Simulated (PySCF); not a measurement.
Gas-phase reaction: 2 GeH2Cl2 = GeH2 + GeCl2 + 2 HCl

Energies from PySCF, thermal terms from the rigid-rotor harmonic-oscillator model, ideal gas at 1 bar. † marks an energy on the PBE0/def2-TZVP geometry and frequencies. CCSD(T) freezes the core. All species are closed-shell singlets. B3LYP is the form with VWN-RPA correlation. Ge: all electrons, no relativistic terms. GeH2: computed as isolated molecules; such fragments, hydroxides, amides, oligomers or adducts are transient or little studied in the gas. CCSD(T) isn't extrapolated to the basis-set limit.

M06-2X/def2-TZVP† gives ΔH°(298 K) = 364 kJ.

### Question
What do CCSD(T)/def2-TZVPP†, CCSD(T)/def2-SVP†, B3LYP/def2-TZVP† give?

### Answer
CCSD(T)/def2-TZVPP†: 352 kJ; CCSD(T)/def2-SVP†: 335 kJ; B3LYP/def2-TZVP†: 290 kJ. For scale, ΔH°(298 K) is 364 kJ at this level, 333 kJ at ωB97M-V/def2-TZVP†, and runs from 219 to 382 kJ over the 20 levels computed.
